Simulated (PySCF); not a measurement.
Gas-phase reaction: 3 Ga(CH3)2Cl = 2 GaCl + 2 C3H8 + GaH2Cl

Method: PySCF energies plus ideal-gas RRHO corrections (1 bar). † marks an energy on the PBE0/def2-TZVP geometry and frequencies; other levels use their own. All species are closed-shell singlets. B3LYP is the form with VWN-RPA correlation. Ga: all electrons, no relativistic terms. Ga(CH3)2Cl, GaH2Cl: computed as isolated molecules; such fragments, hydroxides, amides, oligomers or adducts are transient or little studied in the gas.

```
level             ΔH°(298 K), kJ
----------------  --------------
B3LYP/def2-TZVP†              78
BLYP/def2-TZVP†               55
PBE/def2-TZVP†               [?]
PBE0/def2-QZVP†              138
PBE0/def2-TZVP               [?]
```

Question: Fill in the missing entries.

Answer: 
- PBE/def2-TZVP†, ΔH°(298 K), kJ: 118
- PBE0/def2-TZVP, ΔH°(298 K), kJ: 135
